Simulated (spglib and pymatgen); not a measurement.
```
Co2As
1.0
    5.98709     0.00000     0.00000
   -2.99354     5.18497     0.00000
    0.00000     0.00000     3.53920
Co As
6 3
Cartesian
  2.22777   3.85860   0.00000
 -0.76578   1.32637   0.00000
  1.53156   0.00000   0.00000
  1.20430   2.08591   1.76960
 -1.78924   3.09906   1.76960
  3.57848   0.00000   1.76960
  2.99354   1.72832   0.00000
  0.00000   3.45665   0.00000
  0.00000   0.00000   1.76960
```

Problem. Compute the reciprocal basis b1, b2, b3 (a_i·b_j = 2π δ_ij).

Solution. rows in 1/Å:
```
1.0495  0.6059  0.0000
0.0000  1.2118  0.0000
0.0000  0.0000  1.7753
```

Zone volume 2.258 Å⁻³.

Problem. How many irreducible k-points remain of a Γ-centred 5×5×6 mesh, with time reversal?

Solution. 20 of 150.

Coordinates from mp-1079254 of the Materials Project (computed, not measured). By spglib and pymatgen, symprec 0.01 Å.
